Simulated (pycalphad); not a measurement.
Effect of Fe content in Ti-Fe

All values are pycalphad results on the COST 507 light-alloy database (1999) (1 atm), not direct measurements. These are 1990s assessments: newer ones move some temperatures and phases. Phase fractions are per mole of atoms. Kinetics are ignored, which matters at the lower temperatures.

**Question.** One of these alloys has its liquidus at 1502 °C, its solidus at 1326 °C, and holds hcp 0.82, FETI 0.18 at 227 °C. Which?
A) Ti-10.11Fe (wt.%)
B) Ti-0.8506Fe (wt.%)
C) Ti-3.402Fe (wt.%)
D) Ti-2.557Fe (wt.%)
E) Ti-13.41Fe (wt.%)
F) Ti-1.699Fe (wt.%)

**Answer.** A, Ti-10.11Fe (wt.%). The others: Ti-0.8506Fe (wt.%), liquidus 1656, solidus 1624; Ti-1.699Fe (wt.%), liquidus 1643, solidus 1585; Ti-2.557Fe (wt.%), liquidus 1630, solidus 1550; Ti-3.402Fe (wt.%), liquidus 1617, solidus 1518; Ti-13.41Fe (wt.%), liquidus 1439, solidus 1256

Database names, with the compositions (at.%) that they take in these runs: FETI: Ti 50 Fe 50.
